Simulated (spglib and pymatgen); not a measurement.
Space group P2₁/m (No. 11); a = 6.0658 Å, b = 9.9651 Å, c = 9.0243 Å, α = 90.00°, β = 91.97°, γ = 90.00°

| atom | site | symmetry | x | y | z |
|---|---|---|---|---|---|
| Ca | 4f | 1 | 0.5690 | 0.0569 | 0.1656 |
| Ca | 4f | 1 | 0.2497 | 0.0775 | 0.5051 |
| Ca | 2e | m | 0.0907 | 0.2500 | 0.1988 |
| Ca | 4f | 1 | 0.0698 | 0.5779 | 0.1691 |
| Nb | 2e | m | 0.7209 | 0.2500 | 0.4381 |
| Si | 2e | m | 0.6765 | 0.7500 | 0.0621 |
| Si | 2e | m | 0.4590 | 0.7500 | 0.2777 |
| N | 4f | 1 | 0.2323 | 0.1006 | 0.0182 |
| N | 2e | m | 0.2463 | 0.2500 | 0.7409 |
| N | 4f | 1 | 0.8856 | 0.0980 | 0.3418 |
| N | 4f | 1 | 0.3661 | 0.6094 | 0.3689 |
| N | 2e | m | 0.4423 | 0.2500 | 0.3327 |
| N | 2e | m | 0.3801 | 0.7500 | 0.0837 |

**Question.** Expand the sites to the full conventional cell.

**Answer.** 38 atoms, in fractional coordinates:

```
atom       x       y       z
----  ------  ------  ------
Ca    0.4310  0.5569  0.8344
Ca    0.4310  0.9431  0.8344
Ca    0.5690  0.0569  0.1656
Ca    0.5690  0.4431  0.1656
Ca    0.2497  0.0775  0.5051
Ca    0.2497  0.4225  0.5051
Ca    0.7503  0.5775  0.4949
Ca    0.7503  0.9225  0.4949
Ca    0.0907  0.2500  0.1988
Ca    0.9093  0.7500  0.8012
Ca    0.0698  0.5779  0.1691
Ca    0.0698  0.9221  0.1691
Ca    0.9302  0.0779  0.8309
Ca    0.9302  0.4221  0.8309
Nb    0.2791  0.7500  0.5619
Nb    0.7209  0.2500  0.4381
Si    0.3235  0.2500  0.9379
Si    0.6765  0.7500  0.0621
Si    0.4590  0.7500  0.2777
Si    0.5410  0.2500  0.7223
N     0.2323  0.1006  0.0182
N     0.2323  0.3994  0.0182
N     0.7677  0.6006  0.9818
N     0.7677  0.8994  0.9818
N     0.2463  0.2500  0.7409
N     0.7537  0.7500  0.2591
N     0.1144  0.5980  0.6582
N     0.1144  0.9020  0.6582
N     0.8856  0.0980  0.3418
N     0.8856  0.4020  0.3418
N     0.3661  0.6094  0.3689
N     0.3661  0.8906  0.3689
N     0.6339  0.1094  0.6311
N     0.6339  0.3906  0.6311
N     0.4423  0.2500  0.3327
N     0.5577  0.7500  0.6673
N     0.3801  0.7500  0.0837
N     0.6199  0.2500  0.9163
```

Coordinates from mp-567722 of the Materials Project (computed, not measured). Analysis: spglib and pymatgen, 0.01 Å.
